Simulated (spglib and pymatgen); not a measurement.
Space group C2 (No. 5); a = 10.277 Å, b = 8.158 Å, c = 6.409 Å, α = 90.00°, β = 127.45°, γ = 90.00°

```tsv
atom	site	symmetry	x	y	z
Sr	4c	1	0.2923	0.4612	0.0809
B	4c	1	0.0747	0.1743	0.2557
B	2b	2	0.5000	0.8408	0.5000
B	4c	1	0.2322	0.4262	0.4928
H	4c	1	0.0303	0.6722	0.2803
O	4c	1	0.1428	0.4494	0.5841
O	4c	1	0.1468	0.0332	0.4517
O	4c	1	0.0519	0.2481	0.7349
O	2a	2	0.0000	0.0989	0.0000
O	4c	1	0.2031	0.2974	0.3284
O	4c	1	0.4298	0.1885	0.1017
```

Q: List the spots of the zero-order Laue zone for the beam along [112].

A: one of each Friedel pair, out to 0.60 1/Å (kinematic intensities, thin crystal, no double diffraction; above 0.5 % of the strongest):

| hkl | g (1/Å) | d (Å) | I (%) |
|---|---|---|---|
| 1 -1 0 | 0.173 | 5.769 | 22 |
| 2 0 -1 | 0.200 | 4.992 | 15 |
| 0 2 -1 | 0.314 | 3.183 | 6.9 |
| 3 -1 -1 | 0.318 | 3.147 | 2.3 |
| 2 -2 0 | 0.347 | 2.884 | 100 |
| 3 1 -2 | 0.359 | 2.784 | 5.8 |
| 2 2 -2 | 0.397 | 2.520 | 7.7 |
| 4 0 -2 | 0.401 | 2.496 | 28 |
| 1 -3 1 | 0.467 | 2.141 | 3.7 |
| 4 -2 -1 | 0.471 | 2.123 | 55 |
| 1 3 -2 | 0.496 | 2.015 | 39 |
| 5 -1 -2 | 0.502 | 1.991 | 19 |
| 3 -3 0 | 0.520 | 1.923 | 6.3 |
| 4 2 -3 | 0.545 | 1.836 | 12 |
| 5 1 -3 | 0.547 | 1.829 | 9.4 |
| 3 3 -3 | 0.595 | 1.680 | 4.3 |

The structure is the DFT-relaxed one (GGA, GGA+U or r2SCAN) of Materials Project entry mp-699248. (spglib and pymatgen; tolerance 0.01 Å.)
